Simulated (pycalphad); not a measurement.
Effect of Sn content in Al-Sn-Zn

CALPHAD calculation (pycalphad, COST 507 light-alloy database (1999)), 1 atm. The database dates from 1999; later assessments differ in places, in temperatures and in the compounds included. Phase fractions are per mole of atoms.

```tsv
alloy	liquidus (K)	first solid	solidus (K)	phases at 460 K
Al-5.405Sn-14.82Zn (wt.%)	899	FCC_A1	471	FCC_A1 0.96, HCP_ZN 0.02, BCT_A5 0.01
Al-7.959Sn-14.51Zn (wt.%)	(withheld)	FCC_A1	471	(withheld)
Al-10.41Sn-14.22Zn (wt.%)	893	FCC_A1	471	FCC_A1 0.95, BCT_A5 0.03, HCP_ZN 0.02
Al-15.03Sn-13.67Zn (wt.%)	887	FCC_A1	471	FCC_A1 0.93, BCT_A5 0.04, HCP_ZN 0.02
Al-26.9Sn-12.25Zn (wt.%)	872	FCC_A1	471	FCC_A1 0.89, BCT_A5 0.09, HCP_ZN 0.02
```

Task: What belongs in the gaps?

Result: 
- Al-7.959Sn-14.51Zn (wt.%), liquidus (K): 896
- Al-7.959Sn-14.51Zn (wt.%), phases at 460 K: FCC_A1 0.96, BCT_A5 0.02, HCP_ZN 0.02

FCC_A1 is fcc; HCP_ZN is hcp (Zn); BCT_A5 is bct (Sn).
